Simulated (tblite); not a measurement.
HNa, charge -1, doublet, at the geometry of the source list (GFN-xTB shapes and energies of metal compounds can be far from the true ones) (a state made from the parent by changing its charge; the spin is typed, not shown lowest); GFN1-xTB (tblite).

Here is a job for tblite.
```
$ tblite run mol.xyz --method gfn1 --charge -1 --spin 1 --guess eeq --json tblite.json --no-restart

# file mol.xyz
2

Na     0.43450000     0.13180000    -0.63540000
H     -0.43450000    -0.13180000     0.63540000
```

What the program printed (banner, timings and long lists left out):

```
xTB calculator
 | screened Coulomb repulsion
 | Coulomb electrostatics
 |  * isotropic Klopman-Ohno-Mataga-Nishimoto electrostatics
 |  * onsite third-order electrostatics
 | DFT-D3(BJ) dispersion correction

halogen bonding energy    0.0000000000000E+00 Eh
repulsion energy          7.1608324745531E-03 Eh
dispersion energy        -9.0227381144592E-05 Eh
number of electrons       3.0000000000000E+00 e
integral cutoff           4.0000000000000E+01 bohr

------------------------------------------------------------
  cycle        total energy    energy error   density error
------------------------------------------------------------
      1    -0.8808606084298  -8.8793121E-01   5.8481648E-01
      2    -0.8909967049205  -1.0136096E-02   2.7614017E-01
      3    -0.8922256844408  -1.2289795E-03   5.2826487E-02
      4    -0.8922260008836  -3.1644287E-07   1.4255689E-02
      5    -0.8922294375021  -3.4366185E-06   2.9236027E-03
      6    -0.8922295986830  -1.6118090E-07   7.4464563E-05
      7    -0.8922295987083  -2.5322189E-11   6.1072210E-05
      8    -0.8922295987717  -6.3326122E-11   1.2763967E-07
------------------------------------------------------------

electronic energy        -8.9930020386508E-01 Eh
total energy             -8.9222959877167E-01 Eh

Post processing:
 | Mayer-Wiberg bond orders

[Info] JSON dump of results written to 'tblite.json'
```
